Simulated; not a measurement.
Input and output of a self-consistent single point for MgO (I4mm, 2 atoms in the cell) (unnamed code).

Computed with PBE (plane waves, PAW; the unnamed code).

```
CELL_PARAMETERS angstrom
      0.00000     2.09869     2.09869
      2.09869     0.00000     2.09869
      2.09869     2.09869     0.00000
ATOMIC_POSITIONS crystal
  Mg 0.01191 0.01191 0.98809
  O  0.50000 0.50000 0.50000
```

Reference input (self-consistent single point, DFT, PBE, plane waves, default PAW files): basis.ecutwfc = 420 eV; kpoints.mp_grid.grid = 10 10 10; hamiltonian.xc = pbe; hamiltonian.pseudopotentials = {kind: paw} (the program's default PAW files); scf.occupations.method = fermi_dirac; scf.occupations.width = 0.02 eV. This run's input differs from it in these lines:

Input for the unnamed code:
```diff
@@ -10,3 +10,3 @@
 basis:
-  ecutwfc: 420.0 eV
+  ecutwfc: 565.0 eV
 kpoints:
```

The program printed (abridged):

```
SCF iter   1: F=—  HF=-2494.121743 eV  |F-HF|=—  |Δ(HF+E_count)|=         —  Δρ=1.02e-3  dr2=2.58e-5  ethr=1.77e-3  ⟨swp⟩=6.0  Hψ=7310  notcnv=0
all-band conjugate gradients solve this SCF's bands
preconditioner: auto → none
SCF iter   2: F=—  HF=-2494.122537 eV  |F-HF|=—  |Δ(HF+E_count)|=   7.94e-4  Δρ=5.80e-4  dr2=2.14e-5  ethr=1.61e-7  ⟨swp⟩=3.0  Hψ=3328  notcnv=0
SCF iter   3: F=—  HF=-2494.122552 eV  |F-HF|=—  |Δ(HF+E_count)|=   1.47e-5  Δρ=2.84e-4  dr2=4.13e-6  ethr=1.33e-7  ⟨swp⟩=2.0  Hψ=1938  notcnv=0
SCF iter   4: F=—  HF=-2494.122559 eV  |F-HF|=—  |Δ(HF+E_count)|=   7.05e-6  Δρ=3.77e-5  dr2=1.48e-7  ethr=2.58e-8  ⟨swp⟩=3.0  Hψ=1962  notcnv=0
iter 5 did not close the SCF: its close was put off for the readings that it lacked (scf_convergence_deferred on its scf_iter line)
SCF iter   5: F=-2494.122558 eV  HF=-2494.122559 eV  |F-HF|=1.96e-8  |Δ(HF+E_count)|=   5.93e-8  Δρ=1.25e-5  dr2=1.49e-8  ethr=9.22e-10  ⟨swp⟩=2.7  Hψ=1894  notcnv=0
SCF iter   6: F=-2494.122559 eV  HF=-2494.122559 eV  |F-HF|=4.15e-9  |Δ(HF+E_count)|=   8.21e-9  Δρ=5.75e-6  dr2=3.42e-9  ethr=9.30e-11  ⟨swp⟩=2.0  Hψ=3867  notcnv=0
SCF 1 converged in 6 iterations: F = -2494.122559 eV  dr2 = 3.42e-9
Free energy (F): -2494.122559 eV
Internal energy: -2494.122559 eV  (E = F + TS)
E sigma→0 (E₀):  -2494.122559 eV
Fermi energy:    10.698123 eV
--- Forces (eV/Å), atoms counted from 1 ---
  atom   1  Mg    -0.00000000     0.00000000    -0.29139156
  atom   2  O      0.00000000     0.00000000     0.29139618
--- Stress (GPa, compression-positive) ---
        6.447340       0.000000       0.000000
        0.000000       6.447340      -0.000000
        0.000000       0.000000       7.389904
  P = ⅓ Tr σ = 6.7615 GPa (67.615 kbar)
  The stress holds the Pulay correction. Without it, at fixed plane waves, as pw.x and ABINIT print it: P = 6.7348 GPa
```

The run converged in 6 iterations. Against the reference run the free energy falls by 2.8 meV/atom, the pressure moves little (6.73 to 6.76 GPa), the largest force hardly changes (0.292 to 0.291 eV/Å) and the gap on the mesh stays at 4.845 eV.

The starting cell has typed, rounded lattice constants, without a prior relaxation at this level. Its lattice was rescaled by up to half a per cent. One atom was moved a little off its site on purpose. The unnamed code's pressure includes its estimate of the finite-basis (Pulay) stress.
